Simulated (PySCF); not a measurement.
Gas-phase reaction: BH2F → BF + 2 H

Computed with PySCF (xtb for GFN2) and rigid-rotor harmonic-oscillator thermochemistry at 1 bar. † marks an energy on the PBE0/def2-TZVP geometry and frequencies; other levels use their own. MP2 and CCSD(T) freeze the core. 6-31G* has spherical d functions here. Open shells (unrestricted): H (multiplicity 2); the rest are closed-shell singlets. GFN2 has no spin-polarisation term. B3LYP is the form with VWN-RPA correlation. BH2F: computed as isolated molecules; such fragments, hydroxides, amides, oligomers or adducts are transient or little studied in the gas. MP2 isn't extrapolated to the basis-set limit; its ΔH°(298 K) is 613.2 kJ in def2-SVP and 625.3 kJ in def2-TZVPP. CCSD(T) isn't extrapolated to the basis-set limit; its ΔH°(298 K) is 615.8 kJ in def2-SVP and 627.8 kJ in def2-TZVPP. The harmonic model lacks anharmonicity and excited electronic states, which grow with temperature; levels with a mode under 35 cm⁻¹ are left out.

```csv
level,"ΔE electronic, kJ","ΔH°(298 K), kJ","ΔS°(298 K), J/K","ΔG°(1800 K), kJ"
B3LYP/6-31G*,705,664,207,252
CCSD(T)/def2-SVP†,655,616,207,205
CCSD(T)/def2-TZVPP†,667,628,207,217
GFN2-xTB,893,856,207,450
HF/6-31G*,584,540,208,126
MP2/def2-SVP†,653,613,207,202
MP2/def2-TZVPP†,665,625,207,215
PBE/def2-SVP,675,637,207,227
PBE0/def2-QZVP†,678,638,207,228
ωB97M-V/def2-TZVP†,672,633,207,222
```
ΔH° is lowest at HF/6-31G* and highest at GFN2-xTB. No reference value is set beside these.
